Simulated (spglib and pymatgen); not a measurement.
TlCuHSO$_{5}$ in P2₁/m

Space group P2₁/m (No. 11); a = 4.575 Å, b = 5.940 Å, c = 8.995 Å, α = γ = 90.00°, β = 96.24°

| atom | site | symmetry | x | y | z |
|---|---|---|---|---|---|
| Tl | 2e | m | 0.0978 | 0.2500 | 0.3938 |
| Cu | 2a | -1 | 0.0000 | 0.0000 | 0.0000 |
| H | 2e | m | 0.3915 | 0.2500 | 0.1175 |
| S | 2e | m | 0.5133 | 0.7500 | 0.2247 |
| O | 2e | m | 0.1758 | 0.2500 | 0.1129 |
| O | 4f | 1 | 0.3101 | 0.0427 | 0.7864 |
| O | 2e | m | 0.3585 | 0.7500 | 0.3601 |
| O | 2e | m | 0.2859 | 0.7500 | 0.0820 |

**Question.** Expand the sites to the full conventional cell.

**Answer.** 18 atoms, in fractional coordinates:

```tsv
atom	x	y	z
Tl	0.0978	0.2500	0.3938
Tl	0.9022	0.7500	0.6062
Cu	0.0000	0.0000	0.0000
Cu	0.0000	0.5000	0.0000
H	0.3915	0.2500	0.1175
H	0.6085	0.7500	0.8825
S	0.4867	0.2500	0.7753
S	0.5133	0.7500	0.2247
O	0.1758	0.2500	0.1129
O	0.8242	0.7500	0.8871
O	0.3101	0.0427	0.7864
O	0.3101	0.4573	0.7864
O	0.6899	0.5427	0.2136
O	0.6899	0.9573	0.2136
O	0.3585	0.7500	0.3601
O	0.6415	0.2500	0.6399
O	0.2859	0.7500	0.0820
O	0.7141	0.2500	0.9180
```

Structure: Materials Project mp-690725, relaxed with DFT. Worked out with spglib and pymatgen to 0.01 Å.
